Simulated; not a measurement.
An input for the program (Te2Mo (P6_3/mmc)):

```yaml
crystal:
  lattice:
    - [3.5182, 0.0, 0.0]
    - [-1.7591, 3.0468505756, 0.0]
    - [0.0, 0.0, 13.9736]
  atoms:
    - { symbol: Te, position: [0.3333333333, 0.6666666667, 0.621] }
    - { symbol: Te, position: [0.6666666667, 0.3333333333, 0.121] }
    - { symbol: Te, position: [0.3333333333, 0.6666666667, 0.879] }
    - { symbol: Te, position: [0.6666666667, 0.3333333333, 0.379] }
    - { symbol: Mo, position: [0.3333333333, 0.6666666667, 0.25] }
    - { symbol: Mo, position: [0.6666666667, 0.3333333333, 0.75] }
kpoints:
  mp_grid: { grid: [6, 6, 2] }
hamiltonian:
  xc: pbe
scf:
  occupations: { method: fixed }
gw:
  n_empty_bands: 624
  ecut_chi: 150
  qp_bands: [v2, c2]
  qp_kpoints: band_edges
  screening: { model: contour_deformation }
```

```sh
dft run input.yaml --threads 3 --pin off --max-ram 92160MiB --backend cuda --events-out ev --progress --plain --runs-dir out --devices 1 --max-vram 13GiB  # rebuilt from the run's record
```

Estimate wall time and host memory on 1 × NVIDIA H100 80GB HBM3 (shared by 6 runs) with 3 threads of AMD EPYC 7R13 (Zen 3), shared host.

It took 1.7 min; on shared hardware allow 52 s to 3.4 min. Peak host memory was 2.5 GiB. The sizes that set the cost: 2909 plane waves a state, 14 irreducible k points, 670 bands summed, 639 plane waves in the screening and 7 SCF cycles.

The screening grows as filled bands × empty bands × pairs of k points, times the square of the screening basis for the matrix.

[Paths, hosts, dates, memory and timing lines, banners, echoed tables and standing remarks are left out of the program output.]

[Logs are printed without paths, hosts, clocks, repeated set-up lines and the standing remarks that a program may print on its own settings, such as how far it seeks lower states.]

[Runs of the session that timed out or met a known fault of the program may be left out.]

[Cells called generated may have been cut or substituted from an entry of the Crystallography Open Database or the Materials Project.]

[Hosts, paths, dates, database ids (printed as entryN), source tags and the programs' standing remarks are cut or masked in the printed files.]
